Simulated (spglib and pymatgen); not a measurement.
Space group P-1 (No. 2); a = 5.0465 Å, b = 6.9957 Å, c = 10.3417 Å, α = 98.71°, β = 92.42°, γ = 92.33°

```csv
atom,site,symmetry,x,y,z
P,2i,1,0.4726,0.0423,0.8187
P,2i,1,0.2406,0.3130,0.2287
P,2i,1,0.4971,0.3299,0.6393
Ru,1a,-1,0.0000,0.0000,0.0000
Ru,1g,-1,0.0000,0.5000,0.5000
O,2i,1,0.4872,0.1792,0.2317
O,2i,1,0.0947,0.2701,0.0980
O,2i,1,0.3339,0.8790,0.0720
O,2i,1,0.2046,0.3558,0.6243
O,2i,1,0.3404,0.6659,0.4769
O,2i,1,0.1838,0.0673,0.8413
O,2i,1,0.3827,0.5203,0.2378
O,2i,1,0.5353,0.1313,0.6903
O,2i,1,0.0844,0.2987,0.3467
```

Primitive lattice vectors (Å):
```
 5.0465   0.0000   0.0000
-0.2842   6.9899   0.0000
-0.4363  -1.5854  10.2101
```

Problem. Give the reciprocal lattice vectors (with 2π) and the volume of the Brillouin zone.

Solution. rows in 1/Å:
```
1.2451  0.0506  0.0611
0.0000  0.8989  0.1396
0.0000  0.0000  0.6154
```

Zone volume 0.6887 Å⁻³.

Problem. Reduce the Γ-centred 6×4×4 Monkhorst–Pack mesh by symmetry and time reversal: how many points are left?

Solution. 52 of 96.

The structure is the DFT-relaxed one (GGA, GGA+U or r2SCAN) of Materials Project entry mp-558870. By spglib and pymatgen, symprec 0.01 Å.
